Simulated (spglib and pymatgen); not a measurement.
The cell below is in an arbitrary setting: basis, origin, orientation and order of atoms are not standard.

```
CELL_PARAMETERS angstrom
      3.50420    -2.02315   -11.53090
      7.00841     0.00000     0.00000
     -3.50420    -6.06946     0.00000
ATOMIC_POSITIONS crystal
  Cu 0.42905 0.55086 0.42163
  Cu 0.55198 0.13557 0.71399
  Cu 0.05328 0.46803 0.88022
  Cu 0.92775 0.21839 0.25540
  S  0.61708 0.44025 0.86633
  S  0.85935 0.61048 0.45145
  S  0.62475 0.42039 0.35640
  S  0.36395 0.24618 0.26930
  S  0.61708 0.91813 0.86633
  S  0.85935 0.09074 0.45145
  S  0.12168 0.59568 0.68418
  S  0.12168 0.59568 0.20391
  S  0.36395 0.76829 0.79141
  S  0.85935 0.09074 0.93171
  S  0.61708 0.91813 0.34421
  S  0.12168 0.07595 0.68418
  S  0.86085 0.59632 0.94437
  S  0.36395 0.76829 0.26930
  S  0.35628 0.26603 0.77922
  S  0.12018 0.09010 0.19126
  Ti 0.23705 0.17958 0.98491
  Ti 0.23705 0.67741 0.98491
  Ti 0.23705 0.17958 0.48708
  Ti 0.74398 0.50684 0.64855
  Ti 0.74398 0.00901 0.15071
  Ti 0.99052 0.84321 0.56781
  Ti 0.49052 0.84321 0.06781
  Ti 0.74398 0.50684 0.15071
```

Problem. Reduce this cell to its standard setting and name the space group.

Solution. Trigonal, point group -3m, Pearson symbol hR28; the primitive cell holds 28 atoms. Sites, in one of the equivalent choices of origin:

Space group R-3m, hexagonal axes (No. 166); a = 7.0084 Å, b = 7.0084 Å, c = 34.5927 Å, α = 90.00°, β = 90.00°, γ = 120.00°

```tsv
atom	site	symmetry	x	y	z
Ti	18h	.m	0.3348	0.1674	0.0845
Ti	3b	-3m	0.0000	0.0000	0.5000
Ti	3a	-3m	0.0000	0.0000	0.0000
Cu	6c	3m	0.0000	0.0000	0.1876
Cu	6c	3m	0.0000	0.0000	0.3538
S	18h	.m	0.0132	0.5066	0.1229
S	18h	.m	0.1593	0.3186	0.0422
S	6c	3m	0.0000	0.0000	0.1234
S	6c	3m	0.0000	0.0000	0.2886
```

Coordinates from mp-559918 of the Materials Project (computed, not measured). By spglib and pymatgen, symprec 0.01 Å.
